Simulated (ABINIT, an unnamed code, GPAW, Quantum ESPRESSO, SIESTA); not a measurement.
MgH2 (P1, 3 atoms in the cell) computed with different codes at matched settings

Self-consistent single point, at a second geometry (lattice scaled by 0.98). First geometry:

```
MgH2
1.0
    0.00000     2.38106     2.38106
    2.38106     0.00000     2.38106
    2.38106     2.38106     0.00000
Mg H
1 2
Direct
  0.99713   0.01380   0.96316
  0.76024   0.76122   0.73891
  0.24263   0.22497   0.29792
```

Shared settings, as the unnamed code writes them: kpoints.mp_grid.grid = 11 11 11; scf.occupations.method = fermi_dirac; scf.occupations.width = 0.05 eV. Potentials and cutoffs stand in the table.

```csv
code,model,ΔF from the first geometry (meV/atom),pressure (GPa),largest force (eV/Å),cutoff
unnamed code,"PBEsol, PAW files made with PBE",6.3,3.85,1.015,default
ABINIT,"PBEsol, PAW (JTH v2.0 PBE PAW, files made for PBE)",6.6,3.97,1.014,30 Ha
GPAW,"PBEsol, GPAW PAW datasets PBEsol (made by gpaw-setup)",6.7,4.06,1.022,800 eV
SIESTA,"GGA PBEsol, numerical atomic orbitals DZP, PseudoDojo PBEsol standard norm-conserving potentials (rewritten from UPF to PSML)",16.9,7.51,1.065,grid 400 Ry
Quantum ESPRESSO,"PBEsol, GBRV 1.5 ultrasoft (PBESOL) pseudopotentials",6.3,3.95,1.013,40 Ry
```

Size of the force on each atom (eV/Å): Sizes of forces hide their directions.

| code | Mg1 | H2 | H3 |
|---|---|---|---|
| unnamed code | 0.939 | 0.288 | 1.015 |
| ABINIT | 0.939 | 0.289 | 1.014 |
| GPAW | 0.948 | 0.290 | 1.022 |
| SIESTA | 0.985 | 0.312 | 1.065 |
| Quantum ESPRESSO | 0.937 | 0.288 | 1.013 |

The spread over the programs that give each value: ΔF from the first geometry within 10.6 meV/atom; pressure within 3.66 GPa; largest force within 0.052 eV/Å.

SIESTA uses small atom-centred bases, whose incompleteness enters pressures, forces and empty levels differently from a plane-wave cutoff. The unnamed code's pressure is given at a fixed set of plane waves, as the other plane-wave codes print theirs; with its correction for the finite basis it is 3.96 GPa. In the pressure, SIESTA (by 3.55) lies more than 1 GPa from the median of the plane-wave programs.

The starting cell comes from a database of computed structures (which also holds hypothetical and non-ambient phases and stackings), without a prior relaxation at this level. Its atoms were displaced at random from the sites of space group no. 225. For this run, on top of that: lattice scaled by 0.98.

Left out of this page: CP2K (unsound by tests on forces, stress, charge or solver warnings).

Keys are those of the unnamed code.
